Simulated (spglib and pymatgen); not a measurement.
Total pair distribution g(r) of the ideal crystal, all pairs weighted alike, broadened by a Gaussian of σ = 0.08 Å:

```json
[
 {"r (Å)": "1.6", "g(r)": "0.00"},
 {"r (Å)": "1.7", "g(r)": "0.03"},
 {"r (Å)": "1.8", "g(r)": "0.38"},
 {"r (Å)": "1.9", "g(r)": "1.59"},
 {"r (Å)": "2.0", "g(r)": "2.10"},
 {"r (Å)": "2.1", "g(r)": "1.46"},
 {"r (Å)": "2.2", "g(r)": "2.19"},
 {"r (Å)": "2.3", "g(r)": "1.71"},
 {"r (Å)": "2.4", "g(r)": "0.54"},
 {"r (Å)": "2.5", "g(r)": "0.21"},
 {"r (Å)": "2.6", "g(r)": "0.60"},
 {"r (Å)": "2.7", "g(r)": "1.16"},
 {"r (Å)": "2.8", "g(r)": "1.30"},
 {"r (Å)": "2.9", "g(r)": "0.97"},
 {"r (Å)": "3.0", "g(r)": "0.33"},
 {"r (Å)": "3.1", "g(r)": "0.24"},
 {"r (Å)": "3.2", "g(r)": "0.54"},
 {"r (Å)": "3.3", "g(r)": "1.14"},
 {"r (Å)": "3.4", "g(r)": "1.65"},
 {"r (Å)": "3.5", "g(r)": "1.49"},
 {"r (Å)": "3.6", "g(r)": "0.85"},
 {"r (Å)": "3.7", "g(r)": "0.91"},
 {"r (Å)": "3.8", "g(r)": "1.24"},
 {"r (Å)": "3.9", "g(r)": "1.50"},
 {"r (Å)": "4.0", "g(r)": "1.60"},
 {"r (Å)": "4.1", "g(r)": "1.27"},
 {"r (Å)": "4.2", "g(r)": "1.09"},
 {"r (Å)": "4.3", "g(r)": "1.06"},
 {"r (Å)": "4.4", "g(r)": "1.20"},
 {"r (Å)": "4.5", "g(r)": "1.15"},
 {"r (Å)": "4.6", "g(r)": "0.82"},
 {"r (Å)": "4.7", "g(r)": "0.63"},
 {"r (Å)": "4.8", "g(r)": "0.58"},
 {"r (Å)": "4.9", "g(r)": "0.44"},
 {"r (Å)": "5.0", "g(r)": "0.52"},
 {"r (Å)": "5.1", "g(r)": "0.69"},
 {"r (Å)": "5.2", "g(r)": "0.99"},
 {"r (Å)": "5.3", "g(r)": "1.19"},
 {"r (Å)": "5.4", "g(r)": "1.15"},
 {"r (Å)": "5.5", "g(r)": "1.16"},
 {"r (Å)": "5.6", "g(r)": "0.97"},
 {"r (Å)": "5.7", "g(r)": "0.73"},
 {"r (Å)": "5.8", "g(r)": "0.87"},
 {"r (Å)": "5.9", "g(r)": "1.37"},
 {"r (Å)": "6.0", "g(r)": "1.31"}
]
```

Pick the candidate that matches the pair distribution.
A. PrLuO3, Pnma (No. 62), a = 5.9671 Å, b = 8.2822 Å, c = 5.7331 Å, α = β = γ = 90.00°
B. LuFeO3, P6₃cm (No. 185), a = b = 5.9622 Å, c = 11.5816 Å, α = β = 90.00°, γ = 120.00°
C. FePO4, P3₁21 (No. 152), a = b = 5.0492 Å, c = 11.2724 Å, α = β = 90.00°, γ = 120.00°

B, LuFeO3, P6₃cm (No. 185), a = b = 5.9622 Å, c = 11.5816 Å, α = β = 90.00°, γ = 120.00°

Other candidates: FePO4, DFT-relaxed, Materials Project mp-19109; PrLuO3, DFT-relaxed, Materials Project mp-21872.

Coordinates from mp-1193395 of the Materials Project (computed, not measured). (spglib and pymatgen; tolerance 0.01 Å.)
